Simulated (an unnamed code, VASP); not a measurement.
# Cross-check of TePtS between VASP and the unnamed code

One calculation is typed for both programs; each brings its own data sets and cutoff. How far apart do they land? The cell is invented: As first built, before any earlier steps moved the atoms: it takes the Te2Pt structure with some of its atoms replaced by other elements, volume scaled by an estimate. It may not be a known or stable phase. The cell comes out of the VASP series on this material, whose earlier steps may have relaxed, scaled or displaced it; both programs get it as it stands.

Calculated with the unnamed code; plane waves, with VASP 6.6.1 beside it; band structure at r2SCAN.

### Step 1. Starting point

Symmetry: P3m1, No. 156, trigonal system. Conventional cell: a = 3.964 Å, b = 3.964 Å, c = 5.426 Å, α = 90.00°, β = 90.00°, γ = 120.00°. Nearest to Pt lie 3 S at 2.61 Å and 3 Te at 2.72 Å. Te has 3 Pt at 2.72 Å nearest. S has 3 Pt at 2.61 Å nearest. As first built, before any earlier steps moved the atoms: sites of the Te2Pt structure (space group 164) filled with other elements, volume scaled by an estimate. Farther neighbours and most contacts between anions are not listed.

### Step 2. VASP: band structure, r2SCAN

Levels along a path test the potential and the projectors away from the mesh points.

Lines of VASP's logs that name or quote its potential files are left out.

File INCAR:

```
SYSTEM = TePtS
PREC = Accurate
ENCUT = 400
EDIFF = 1E-06
NELM = 100
ISMEAR = 0
SIGMA = 0.05
LREAL = .FALSE.
ALGO = Normal
METAGGA = R2SCAN
LASPH = .TRUE.
NBANDS = 24
LORBIT = 11
LWAVE = .FALSE.
LCHARG = .FALSE.
```

File POSCAR:

```
TePtS
1.0
    3.9641115032      0.0000000000      0.0000000000
   -1.9820557517      3.4330207260      0.0000000000
    0.0000000000      0.0000000000      5.4263010959
Pt Te S
1 1 1
Direct
    0.0000000000      0.0000000000      0.0138542171
    0.6666666700      0.3333333300      0.7425855919
    0.3333333300      0.6666666700      0.2435601910
```

File KPOINTS:

```
Automatic mesh
0
Gamma
6 6 4
0 0 0
```

File KPOINTS_OPT:

```
Line mode
16
Line-mode
Reciprocal
  0.00000000   0.00000000   0.00000000 GAMMA
  0.50000000   0.00000000   0.00000000 M

  0.50000000   0.00000000   0.00000000 M
  0.33333333   0.33333333   0.00000000 K

  0.33333333   0.33333333   0.00000000 K
  0.00000000   0.00000000   0.00000000 GAMMA

  0.00000000   0.00000000   0.00000000 GAMMA
  0.00000000   0.00000000   0.50000000 A

  0.00000000   0.00000000   0.50000000 A
  0.50000000   0.00000000   0.50000000 L

  0.50000000   0.00000000   0.50000000 L
  0.33333333   0.33333333   0.50000000 H

  0.33333333   0.33333333   0.50000000 H
  0.00000000   0.00000000   0.50000000 A

  0.50000000   0.00000000   0.50000000 L
  0.50000000   0.00000000   0.00000000 M

  0.33333333   0.33333333   0.00000000 K
  0.33333333   0.33333333   0.50000000 H
```

The projector-augmented-wave data sets are Pt, Te and S (PBE family, release 64).

The run is started by

```sh
$ mpirun -np 1 vasp_std
```

Numbers of over 12 decimals in the logs are rounded to 6 here.

The log of the run:

```text
[banner, memory and clock lines left out]
running    1 mpi-ranks, on    1 nodes
 distrk:  each k-point on    1 cores,    1 groups
 distr:  one band on    1 cores,    1 groups

 POSCAR found type information on POSCAR PtTeS
 POSCAR found :  3 types and       3 ions
|                                                                             |
|               ----> ADVICE to this user running VASP <----                  |
|                                                                             |
|     You enforced a specific xc type in the INCAR file but a different       |
|     [... a line on the potential file left out ...]
|     I HOPE YOU KNOW WHAT YOU ARE DOING!                                     |
|                                                                             |

 LDA part: xc-table for (None), standard interpolation
 POSCAR, INCAR and KPOINTS ok, starting setup
 FFT: planning ... GRIDC
 FFT: planning ... GRID_SOFT
 FFT: planning ... GRID
 WAVECAR not read
 entering main loop
       N       E                     dE             d eps       ncg     rms          rms(c)
DAV:   1     0.704005335154E+01    0.70401E+01   -0.79540E+03  1168   0.645E+02
DAV:   2    -0.883309012269E+02   -0.95371E+02   -0.91036E+02  1392   0.151E+02
DAV:   3    -0.922110824536E+02   -0.38802E+01   -0.38576E+01  1504   0.296E+01
DAV:   4    -0.922501228328E+02   -0.39040E-01   -0.39036E-01  1344   0.344E+00
DAV:   5    -0.922509372536E+02   -0.81442E-03   -0.81442E-03  1504   0.477E-01    0.114E+01
DAV:   6    -0.861303349273E+02    0.61206E+01   -0.59308E+00  1336   0.185E+01    0.963E+00
DAV:   7    -0.857530904530E+02    0.37724E+00   -0.93019E-01  1288   0.780E+00    0.465E+00
DAV:   8    -0.857910430046E+02   -0.37953E-01   -0.10564E-01  1480   0.168E+00    0.130E+00
DAV:   9    -0.857883485010E+02    0.26945E-02   -0.20778E-02  1432   0.117E+00    0.387E-01
DAV:  10    -0.857889578022E+02   -0.60930E-03   -0.23724E-03  1440   0.245E-01    0.149E-01
DAV:  11    -0.857890677811E+02   -0.10998E-03   -0.14526E-04  1448   0.731E-02    0.477E-02
DAV:  12    -0.857890578423E+02    0.99388E-05   -0.12674E-05  1440   0.237E-02    0.244E-02
DAV:  13    -0.857890574590E+02    0.38325E-06   -0.40080E-06  1432   0.108E-02
   1 F= -.85789057E+02 E0= -.85788689E+02  d E =-.736135E-03
 Start KPOINTS_OPT (optional k-point list driver)
k-point batch [1-24\144]
       N       E                     dE             ncg
DAV:   1     0.282280596902E+04   -0.67726E+04     1184
DAV:   2     0.460936275420E+03   -0.23619E+04     1384
DAV:   3     0.361973938414E+03   -0.98962E+02     1480
DAV:   4     0.360753407745E+03   -0.12205E+01     1392
DAV:   5     0.360725936400E+03   -0.27471E-01     1520
DAV:   6     0.360724988382E+03   -0.94802E-03     1432
DAV:   7     0.360724956438E+03   -0.31944E-04     1480
DAV:   8     0.360724955187E+03   -0.12515E-05     1128
DAV:   9     0.360724955114E+03   -0.72845E-07     1144
[...]
k-point batch [121-144\144]
       N       E                     dE             ncg
DAV:   1     0.266961018820E+04   -0.12641E+05     1160
DAV:   2     0.369091704085E+03   -0.23005E+04     1464
DAV:   3     0.279161349949E+03   -0.89930E+02     1392
DAV:   4     0.278030923116E+03   -0.11304E+01     1480
DAV:   5     0.278004050262E+03   -0.26873E-01     1472
DAV:   6     0.278003124501E+03   -0.92576E-03     1520
DAV:   7     0.278003091738E+03   -0.32763E-04     1424
DAV:   8     0.278003090427E+03   -0.13103E-05     1296
DAV:   9     0.278003090364E+03   -0.63180E-07     1088
```

Parts of OUTCAR (step 2):

```text
ion  position               nearest neighbor table
   1  0.000  0.000  0.014-   3 2.61   3 2.61   3 2.61   2 2.72   2 2.72   2 2.72
   2  0.667  0.333  0.743-   1 2.72   1 2.72   1 2.72
   3  0.333  0.667  0.244-   1 2.61   1 2.61   1 2.61

  LATTYP: Found a hexagonal cell.
 ALAT       =     3.9641115032
 C/A-ratio  =     1.3688568274

 Subroutine GETGRP returns: Found  6 space group operations
 (whereof  6 operations were pure point group operations)

The static configuration has the point symmetry C_3v.

 Found     24 irreducible k-points:

   k-points           NKPTS =     24   k-points in BZ     NKDIM =     24   number of bands    NBANDS=     24

   dimension x,y,z NGX =    28 NGY =   28 NGZ =   36
   dimension x,y,z NGXF=    56 NGYF=   56 NGZF=   72

   ENCUT  =  400.0 eV  29.40 Ry    5.42 a.u.   6.46  6.46  8.85*2*pi/ulx,y,z

   NELECT =      22.0000    total number of electrons

 k-points in reciprocal lattice and weights: Automatic mesh
   0.00000000  0.00000000  0.00000000       0.007
   0.16666667 -0.00000000  0.00000000       0.042
   0.33333333 -0.00000000  0.00000000       0.042
   0.50000000 -0.00000000  0.00000000       0.021
   0.16666667  0.16666667  0.00000000       0.042
   0.33333333  0.16666667  0.00000000       0.083
   0.33333333  0.33333333  0.00000000       0.014
   0.00000000  0.00000000  0.25000000       0.014
   0.16666667 -0.00000000  0.25000000       0.042
[...]
0.33333333  0.16666667  0.50000000       0.083
   0.33333333  0.33333333  0.50000000       0.014

 average (electrostatic) potential at core
       1 -74.0580       2 -94.2292       3 -88.9620

 E-fermi :   5.8385

 k-point     1 :       0.0000    0.0000    0.0000
  band No.  band energies     occupation
    ...
      6       2.4501      2.00000
      7       2.4501      2.00000
      8       3.4954      2.00000
      9       5.0175      2.00000
     10       5.0175      2.00000
     11       6.2746      0.00000
     12       7.3156      0.00000
     13       7.3156      0.00000
     14       9.4496      0.00000
     15      10.8066      0.00000
    ...

 k-point     2 :       0.1667   -0.0000    0.0000
  band No.  band energies     occupation
    ...
      7       2.3124      2.00000
      8       3.1083      2.00000
      9       4.2690      2.00000
     10       4.7102      2.00000
     11       5.5527      2.00000
     12       7.1431      0.00000
     13       7.3831      0.00000
     14      10.4362      0.00000
     15      11.5730      0.00000
     16      13.0507      0.00000
    ...

 k-point     3 :       0.3333   -0.0000    0.0000
  band No.  band energies     occupation
    ...
      7       2.2786      2.00000
      8       2.7592      2.00000
      9       3.6054      2.00000
     10       3.8544      2.00000
     11       4.1910      2.00000
     12       6.8590      0.00000
     13       7.6785      0.00000
     14      10.1888      0.00000
     15      12.2563      0.00000
     16      13.0511      0.00000
    ...

  Total       -5.0984767     -5.0984751     -3.8021017      0.0000000      0.0000000     -0.0000000
  in kB     -110.6177562   -110.6177214    -82.4912968      0.0000000      0.0000000     -0.0000000
  external PRESSURE =    -101.2422581 kB  Pullay stress =       0.0000000 kB

  energy-cutoff  :      400.00
  volume of cell :       73.85
      direct lattice vectors                 reciprocal lattice vectors
     3.964111503  0.000000000  0.000000000     0.252263338  0.145644329  0.000000000
    -1.982055752  3.433020726  0.000000000     0.000000000  0.291288658  0.000000000
     0.000000000  0.000000000  5.426301096     0.000000000  0.000000000  0.184287599

 POSITION                                       TOTAL-FORCE (eV/Angst)
 -----------------------------------------------------------------------------------
      0.00000      0.00000      0.07518         0.000000     -0.000000     -0.278917
      1.98206      1.14434      4.02949        -0.000000     -0.000000      1.211245
     -0.00000      2.28868      1.32163        -0.000000      0.000000     -0.932328
 -----------------------------------------------------------------------------------
    total drift:                                0.000004      0.000000     -0.001989

  FREE ENERGIE OF THE ION-ELECTRON SYSTEM (eV)
  ---------------------------------------------------
  free  energy   TOTEN  =       -85.7890574590 eV

  energy  without entropy=      -85.7883213244  energy(sigma->0) =      -85.78868939

 total charge
# of ion       s       p       d       tot
------------------------------------------
    1        0.609   0.534   7.941   9.084
    2        1.411   1.825   0.056   3.293
    3        1.353   2.226   0.000   3.579
--------------------------------------------------
tot          3.373   4.584   7.997  15.955

[... 3 further parts left out ...]
```

Spin-orbit coupling is off here; with elements this heavy it splits and shifts levels by tenths of an eV or more. At this level the cell is under a tension of 10.1 GPa, so at these settings it is away from equilibrium.

### Step 3. The unnamed code: band structure, r2SCAN

The unnamed code runs on its default PAW (the set named soft_2) files.

The same cell, functional, mesh and smearing now go to the unnamed code, which takes its cutoff from its data sets.

File input.yaml:

```yaml
crystal:
  lattice:
    - [3.9641115032, 0.0, 0.0]
    - [-1.9820557517, 3.433020726, 0.0]
    - [0.0, 0.0, 5.4263010959]
  atoms:
    - { symbol: Pt, position: [0.0, 0.0, 0.0138542171] }
    - { symbol: Te, position: [0.66666667, 0.33333333, 0.7425855919] }
    - { symbol: S, position: [0.33333333, 0.66666667, 0.243560191] }
hamiltonian:
  xc: r2scan
  pseudopotentials: { kind: paw }
kpoints:
  mp_grid: { grid: [6, 6, 4] }
  band_path:
    path:
      - [0.0, 0.0, 0.0]
      - [0.13333, 0.0, 0.0]
      - [0.3, 0.0, 0.0]
      - [0.46667, 0.0, 0.0]
      - [0.46667, 0.06667, 0.0]
      - [0.41111, 0.17778, 0.0]
      - [0.35556, 0.28889, 0.0]
      - [0.28889, 0.28889, 0.0]
      - [0.17778, 0.17778, 0.0]
      - [0.06667, 0.06667, 0.0]
      - [0.0, 0.0, 0.03333]
      - [0.0, 0.0, 0.2]
      - [0.0, 0.0, 0.36667]
      - [0.0, 0.0, 0.5]
      - [0.16667, 0.0, 0.5]
      - [0.3, 0.0, 0.5]
      - [0.46667, 0.0, 0.5]
      - [0.46667, 0.06667, 0.5]
      - [0.41111, 0.17778, 0.5]
      - [0.35556, 0.28889, 0.5]
      - [0.28889, 0.28889, 0.5]
      - [0.17778, 0.17778, 0.5]
      - [0.06667, 0.06667, 0.5]
      - [0.5, 0.0, 0.46667]
      - [0.5, 0.0, 0.3]
      - [0.5, 0.0, 0.13333]
      - [0.33333, 0.33333, 0.0]
      - [0.33333, 0.33333, 0.16667]
      - [0.33333, 0.33333, 0.33333]
      - [0.33333, 0.33333, 0.5]
    npoints: 1
scf:
  occupations: { method: gaussian, width: 0.05 }
  n_extra_bands: 7
output:
  forces: true
  stress: true
  eigenvalues: true
  write_density: true
  write_potential: true
  elf: true
  volumetric_format: npy
```

The run is started by

```sh
$ dft run input.yaml --threads 2 --pin off --max-ram 4608MiB --backend cpu --events-out ev --progress --plain --runs-dir out
```

The log of the run:

```text
scf.n_extra_bands = 7 over 20 filled bands (N_el = 40.0): the run solves 27 bands
Engine: dft, aarch64-unknown-linux-gnu
Pseudopotentials: kind: paw
Pseudopotential: Pt, paw, valence charge 18, recommended cutoff 500 eV (meta_gga), Pt.paw
Pseudopotential: Te, paw, valence charge 16, recommended cutoff 500 eV (meta_gga), Te.paw
Pseudopotential: S, paw, valence charge 6, recommended cutoff 500 eV (meta_gga), S.paw
Functional definition: r2SCAN
  parameter k0 = 0.174
  parameter k1 = 0.065
  parameter a1 = 4.9479
  exchange = r2scan_x(k0 = k0, k1 = k1, a1 = a1)
  correlation = r2scan_c
Crystal: 3 atoms, lattice volume = 73.846 Å³
Basis set: ecut = 500 eV, 1873 PW (Γ), exchange–correlation on 120×120×160 points (64 copies of the dense FFT grid, shifted against one another)
Bands: 27, of which v1, the nominal top of the filled ones, is band 20 counted from 1 (19 counted from 0)
Symmetry: 6 space group operations
Space group: P3m1 (ITA 156), of the structure as read, at distance tolerance 4.2e-5 Å
k-points: 24 of 144 (time reversal used)
Non-local potential: Pt, projectors of the file, l = 0: 3, l = 1: 2, l = 2: 2, l = 3: 1
Non-local potential: Te, projectors of the file, l = 0: 2, l = 1: 2, l = 2: 2, l = 3: 2
Non-local potential: S, projectors of the file, l = 0: 2, l = 1: 2, l = 2: 2
PAW form: soft (Blöchl's): semilocal exchange-correlation on the pseudo side does not see the compensation charge
PAW frozen core: Pt, regenerated for the run's functional (the file was generated under x = pbe(κ = 0.804, μ = 0.219515), c = pbe(β = 0.066725))
PAW frozen core: Te, regenerated for the run's functional (the file was generated under x = pbe(κ = 0.804, μ = 0.219515), c = pbe(β = 0.066725))
PAW frozen core: S, regenerated for the run's functional (the file was generated under x = pbe(κ = 0.804, μ = 0.219515), c = pbe(β = 0.066725))
PAW one-centre angular grid: Pt, 590 points (default); XC on 160 Gauss nodes
PAW one-centre angular grid: Te, 590 points (default); XC on 160 Gauss nodes
PAW one-centre angular grid: S, 302 points (default); XC on 160 Gauss nodes
Initial density: superposition of atomic densities (neutral atoms: chi_scale 0, normalization atom), corrected by the library's trained network
Initial wavefunctions: pseudopotential atomic-orbital guess
Functional: x = r2scan, c = r2scan; τ floored in thin density (d = 2e-4 eV/Å³)
SCF iter   1: F=—  HF=-20438.255708 eV  |F-HF|=—  |Δ(HF+E_count)|=         —  Δρ=7.08e-3  dr2=4.26e-2  dr2_τ=4.54e-2  ethr=1.77e-3  ⟨swp⟩=6.5  Hψ=3144  notcnv=0  defer=10
preconditioner: auto → LDOS  [insulator: Δε(μ)=0.181 eV  Ē_g=10.610 eV  σ=0.050 eV  W_gap=0.83  n_scr=22 (ndim 8)  ℏωp=20.3 eV  f_vac=0.028  D(μ)=0.59/eV (n_scr^D=2)  ε∞_Penn≈4.6  β→1.0]
SCF iter   2: F=—  HF=-20438.310102 eV  |F-HF|=—  |Δ(HF+E_count)|=   5.44e-2  Δρ=1.17e-2  dr2=1.89e-1  dr2_τ=1.61e-2  ethr=1.06e-4  ⟨swp⟩=3.0  Hψ=1517  notcnv=0  defer=52
SCF iter   3: F=—  HF=-20438.278445 eV  |F-HF|=—  |Δ(HF+E_count)|=   3.17e-2  Δρ=1.29e-3  dr2=2.22e-3  dr2_τ=2.70e-4  ethr=1.06e-4  ⟨swp⟩=2.5  Hψ=1207  notcnv=0  defer=52
SCF iter   4: F=—  HF=-20438.278128 eV  |F-HF|=—  |Δ(HF+E_count)|=   3.17e-4  Δρ=3.42e-4  dr2=1.48e-4  dr2_τ=1.01e-5  ethr=5.56e-6  ⟨swp⟩=2.1  Hψ=860  notcnv=0  defer=52
SCF iter   5: F=—  HF=-20438.278091 eV  |F-HF|=—  |Δ(HF+E_count)|=   3.72e-5  Δρ=7.58e-5  dr2=6.34e-6  dr2_τ=5.18e-7  ethr=3.69e-7  ⟨swp⟩=2.0  Hψ=967  notcnv=0  defer=52
SCF iter   6: F=—  HF=-20438.278087 eV  |F-HF|=—  |Δ(HF+E_count)|=   3.65e-6  Δρ=2.33e-5  dr2=6.02e-7  dr2_τ=7.07e-8  ethr=1.58e-8  ⟨swp⟩=2.0  Hψ=995  notcnv=0  defer=52
SCF iter   7: F=-20438.278087 eV  HF=-20438.278087 eV  |F-HF|=2.44e-9  |Δ(HF+E_count)|=   8.25e-8  Δρ=6.44e-6  dr2=2.40e-8  dr2_τ=3.72e-9  ethr=2.50e-10  ⟨swp⟩=14.6  Hψ=4976  notcnv=0
SCF 1 converged in 7 iterations: F = -20438.278087 eV  dr2 = 2.40e-8
  greatest PAW one-centre occupation: 1.000 electrons in one spin orbital (limit 2), on the Pt atom at site 0 (counted from 0), in its partial waves of l = 0
NSCF: frozen V_eff on 30 k-points
SCF converged after 7 iterations
Free energy (F): -20438.278087 eV
Harris-Foulkes:  -20438.278087 eV  (|F-HF|=2.44e-9)
Internal energy: -20438.277351 eV  (E = F + TS)
E sigma→0 (E₀):  -20438.277719 eV
Entropy (-TS):   -0.000736 eV (-0.245 meV/atom)
Fermi energy:    9.947443 eV
--- Per-component energies (eV) ---
  E_band       = -628.899586
  E_kinetic    = 916.623179
  E_local      = -4190.499131  (includes V_loc(G=0)·N_el)
  E_nonlocal   = -81.130068
  E_hartree    = 1963.032597
  E_xc         = -453.699811
  E_vxc        = -539.205295  (∫ρ·V_xc dr)
  E_paw        = -14775.203589  (= ΣΔE_a)
  E_vpaw       = -693.524551  (= ΣTr[D̂ρ^β])
  E_aug_tail   = 0.000124  (compensation charges beyond the density's cutoff)
  E_vtau       = 32.774475  (kinetic-family band-sum trace: ∫τ·v_τ [+ j·A + Jᵃ·Aᵃ] dr)
  E_ewald      = -3817.344246
  E_core_change = -0.056406  (= ΣΔE_core)
  E_smearing   = -0.000736  (= −TS)
  E_closure    = 0.000000  (closes the sum)
  Σ components = -20438.278087   (vs F -20438.278087, Δ=0.00e0)
--- Forces (eV/Å), atoms counted from 1 ---
  atom   1  Pt    -0.00000000    -0.00000000    -0.28977205
  atom   2  Te    -0.00000000     0.00000000     1.20961254
  atom   3  S      0.00000000    -0.00000000    -0.91991163
  max |Σ_I F_I| component: 7.11e-5 eV/Å
--- Stress (GPa, compression-positive) ---
      -10.966561      -0.000000       0.000000
       -0.000000     -10.966561      -0.000000
       -0.000000      -0.000000      -8.168253
  P = ⅓ Tr σ = -10.0338 GPa (-100.338 kbar)
--- Band table (eV; the first three rows and the last of 24) ---
  k-point 0: bands = [... 16 lower, 7.5961, 9.1268, 9.1268, 10.3834, 11.4281, 11.4281, 13.5608, 14.9406, ... 3 higher]
  k-point 1: bands = [... 16 lower, 7.5809, 8.9448, 8.9448, 9.3819, 11.7365, 11.7365, 14.3292, 15.4473, ... 3 higher]
  k-point 2: bands = [... 16 lower, 7.4756, 8.4550, 8.7860, 8.7860, 12.0436, 12.0436, 15.0866, 16.0182, ... 3 higher]
  k-point 23: bands = [... 16 lower, 6.3325, 6.9506, 7.6217, 7.8320, 11.2529, 12.1085, 15.2314, 16.8357, ... 3 higher]
```

The job ended after 17 s (2 threads of Arm Neoverse N1, shared host; peak memory 0.48 GiB; 33 s of CPU time).

### Step 4. Side by side

Known differences besides the PAW data sets themselves: VASP keeps PBE cores, the unnamed code makes them for the functional; the data sets hold 40 valence electrons in the unnamed code (default PAW (the set named soft_2) files) and 22 in VASP; the cutoff is 500 eV in the unnamed code and 400 eV in VASP. Total energies have different zeros and are not compared.

Compared:

```csv
quantity,unnamed code,VASP,difference
pressure (GPa),-10.03,-10.12,+0.09
```

Forces (eV/Å; atoms numbered as in POSCAR):

```csv
atom,"unnamed code x, y, z","VASP x, y, z"
Pt1,"0.000, 0.000, -0.290","0.000, 0.000, -0.279"
Te2,"0.000, 0.000, 1.210","0.000, 0.000, 1.211"
S3,"0.000, 0.000, -0.920","0.000, 0.000, -0.932"
```

The forces differ by 5.5 meV/Å r.m.s., which is 1.1 % of the r.m.s. force of 0.52 eV/Å (both taken over all components). Levels from 3 eV below to 2 eV above the Fermi level differ by 5 meV r.m.s. and 14 meV at most; each VASP level is matched to the nearest of the unnamed code, which flatters the figure a little. The unnamed code's pressure holds a Pulay correction of 0.03 GPa; VASP's holds none.

### Step 5. Summary of results

```json
{
  "r.m.s. difference of levels near the Fermi level (band structure, r2SCAN)": "5.2 meV"
}
```

In words: The r.m.s. difference of levels near the Fermi level is 5.2 meV (band structure, r2SCAN), within the 80 meV picked in this series as the mark of a large difference. How closely two codes agree says nothing of how well the functional describes the real material.

[Lines on the potential files, build, host, timing and source positions are cut from VASP's logs without a mark.]

[Logs are printed without paths, hosts, clocks, repeated set-up lines and the standing remarks that a program may print on its own settings, such as how far it seeks lower states.]

[Hosts, paths, dates, database ids (printed as entryN), source tags and the programs' standing remarks are cut or masked in the printed files.]
